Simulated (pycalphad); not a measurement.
**Freezing of Mg-Al-Cu alloys with rising Cu**

Computed with pycalphad from the COST 507 light-alloy database (1999), at 1 atm. These are 1990s assessments: newer ones move some temperatures and phases. Amounts are mole fractions of atoms.

Scheil-Gulliver runs (no diffusion in the solid, steps of 2 K) beside full equilibrium.

```
alloy                    liquidus (K)  Scheil, half solid (K)  Scheil, 80 % solid (K)  Scheil, invariant end (K)  liquid left at that end  equilibrium solidus (K)
-----------------------  ------------  ----------------------  ----------------------  -------------------------  -----------------------  -----------------------
Mg-5.66Al-0.25Cu (at.%)           889                     867                     809                        698                     0.08                      752
Mg-5.66Al-0.5Cu (at.%)            887                     864                     800                        698                     0.06                      755
Mg-5.66Al-0.75Cu (at.%)           886                     861                     791                        698                     0.06                      758
```
